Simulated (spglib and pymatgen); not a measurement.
Simulated powder pattern, Fe Kα, λ = 1.93735 Å (kinematic, ideal powder, no thermal factors, no anomalous dispersion; the 14 strongest lines at most, above 1 %, up to 2θ = 90°):

```
2θ (°)  I/Imax (%)
------  ----------
9.26           100
22.23           25
24.68          8.4
27.05           27
29.95           15
36.78           21
39.07           15
42.11           22
42.49          9.8
43.35           11
43.94           13
45.36           17
50.17           15
73.66           14
```

Question: To which candidate does the pattern belong?
(A) Ca2Mn2Si4H6O17, C2 (No. 5), a = 9.0887 Å, b = 6.0364 Å, c = 12.0317 Å, α = γ = 90.00°, β = 94.14°
(B) CaSiBHO5, P2₁/c (No. 14), a = 4.9024 Å, b = 7.7031 Å, c = 9.7169 Å, α = γ = 90.00°, β = 90.22°
(C) CaMnSiHO5, P2₁2₁2₁ (No. 19), a = 5.9492 Å, b = 7.3209 Å, c = 8.7791 Å, α = β = γ = 90.00°
(D) CaCuSiH2O5, P2₁/c (No. 14), a = 5.0873 Å, b = 16.3015 Å, c = 5.3965 Å, α = γ = 90.00°, β = 102.92°

Answer: A, Ca2Mn2Si4H6O17, C2 (No. 5), a = 9.0887 Å, b = 6.0364 Å, c = 12.0317 Å, α = γ = 90.00°, β = 94.14°

Other candidates: CaMnSiHO5, DFT-relaxed, Materials Project mp-24017; CaCuSiH2O5, DFT-relaxed, Materials Project mp-703515; CaSiBHO5, DFT-relaxed, Materials Project mp-554371.

Coordinates from mp-744672 of the Materials Project (computed, not measured). By spglib and pymatgen, symprec 0.01 Å.
